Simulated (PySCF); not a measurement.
Gas-phase reaction: 2 C2H5 + 2 CH4 ⇌ 3 C2H6

Computed with PySCF (xtb for GFN2) and rigid-rotor harmonic-oscillator thermochemistry at 1 bar. 'Table' is the NASA 1993 thermochemical table (part measured, part estimated). † marks an energy on the PBE0/def2-TZVP geometry and frequencies; other levels use their own. MP2 and CCSD(T) freeze the core. 6-31G* has spherical d functions here. Open shells (unrestricted): C2H5 (multiplicity 2); the rest are closed-shell singlets. GFN2 has no spin-polarisation term. B3LYP is the form with VWN-RPA correlation. MP2 isn't extrapolated to the basis-set limit. CCSD(T) isn't extrapolated to the basis-set limit. The table's entry may be an old estimate for C2H5 (not checked at source).

```
level                ΔH°(298 K), kJ
-------------------  --------------
table                        -339.7
B3LYP/6-31G*                    [?]
B3LYP/def2-TZVP†             -315.1
CCSD(T)/def2-TZVPP†          -341.1
GFN2-xTB                     -461.3
MP2/def2-TZVPP†                 [?]
PBE/def2-SVP                 -347.1
PBE/def2-TZVP†               -331.4
PBE0/def2-TZVP               -330.6
r2SCAN/def2-TZVP†               [?]
ωB97X-V/def2-TZVP†              [?]
```

Question: Complete the blanks.

Answer: 
- B3LYP/6-31G*, ΔH°(298 K), kJ: -334.0
- MP2/def2-TZVPP†, ΔH°(298 K), kJ: -360.1
- r2SCAN/def2-TZVP†, ΔH°(298 K), kJ: -303.8
- ωB97X-V/def2-TZVP†, ΔH°(298 K), kJ: -348.1
